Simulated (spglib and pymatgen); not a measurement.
FeSO$_{4}$: orthorhombic, a = 8.7036 Å, b = 6.7473 Å, c = 4.7824 Å, α = 90.00°, β = 90.00°, γ = 90.00°.

Problem. Compute d for (231) and (-2 -1 3) and their interplanar angle.

Solution. d(231) = 1.844 Å, d(-2 -1 3) = 1.461 Å, angle between normals 88.1°; both lie in the zone [5 -4 2].

Problem. Compute d for (3 -2 3) and (3 -1 0) and their interplanar angle.

Solution. d(3 -2 3) = 1.291 Å, d(3 -1 0) = 2.665 Å, angle between normals 56.0°; both lie in the zone [131].

Problem. Give the spacings of the planes (1 -1 0) and (3 -1 0) and the angle between them.

Solution. d(1 -1 0) = 5.333 Å, d(3 -1 0) = 2.665 Å, angle between normals 28.9°; both lie in the zone [001].

The structure is the DFT-relaxed one (GGA, GGA+U or r2SCAN) of Materials Project entry mp-19254. (spglib and pymatgen; tolerance 0.01 Å.)
